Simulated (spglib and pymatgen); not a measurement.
ErNiGe2: a form to analyse

Space group Cmcm (No. 63); a = 4.0748 Å, b = 16.6857 Å, c = 4.1871 Å, α = β = γ = 90.00°

| atom | site | symmetry | x | y | z |
|---|---|---|---|---|---|
| Er | 4c | m2m | 0.0000 | 0.1083 | 0.2500 |
| Ni | 4c | m2m | 0.0000 | 0.3221 | 0.2500 |
| Ge | 4c | m2m | 0.0000 | 0.4593 | 0.2500 |
| Ge | 4c | m2m | 0.0000 | 0.7474 | 0.2500 |

Compute the powder pattern for Fe Kα radiation (λ = 1.93735 Å).

Simulated powder pattern, Fe Kα, λ = 1.93735 Å (kinematic, ideal powder, no thermal factors, no anomalous dispersion; the 30 strongest lines at most, above 1 %, up to 2θ = 90°):

| 2θ (°) | d (Å) | I/Imax (%) | hkl |
|---|---|---|---|
| 13.34 | 8.343 | 1.8 | (020) |
| 26.86 | 4.171 | 3.4 | (040) |
| 28.33 | 3.958 | 1.4 | (110) |
| 30.00 | 3.742 | 11 | (021) |
| 34.28 | 3.287 | 5.4 | (130) |
| 38.27 | 2.955 | 4.1 | (041) |
| 39.36 | 2.876 | 23 | (111) |
| 40.77 | 2.781 | 5.5 | (060) |
| 44.01 | 2.586 | 100 | (131) |
| 44.07 | 2.582 | 41 | (150) |
| 49.44 | 2.317 | 28 | (061) |
| 52.31 | 2.198 | 6.9 | (151) |
| 55.12 | 2.094 | 28 | (002) |
| 55.35 | 2.086 | 1.7 | (080) |
| 56.78 | 2.037 | 26 | (200) |
| 62.51 | 1.867 | 14 | (081) |
| 65.55 | 1.789 | 3.1 | (221) |
| 66.54 | 1.766 | 1.9 | (132) |
| 70.06 | 1.688 | 13 | (190) |
| 70.55 | 1.677 | 1.4 | (241) |
| 70.78 | 1.673 | 2.4 | (062) |
| 72.23 | 1.644 | 2.3 | (260) |
| 73.12 | 1.626 | 20 | (152) |
| 76.47 | 1.565 | 2.1 | (191) |
| 77.36 | 1.550 | 2.1 | (0 10 1) |
| 78.57 | 1.530 | 15 | (261) |
| 81.93 | 1.478 | 1.3 | (082) |
| 83.12 | 1.460 | 18 | (202) |
| 83.31 | 1.457 | 1.2 | (280) |
| 89.46 | 1.376 | 12 | (281) |

Structure: Materials Project mp-1078651, relaxed with DFT. By spglib and pymatgen, symprec 0.01 Å.
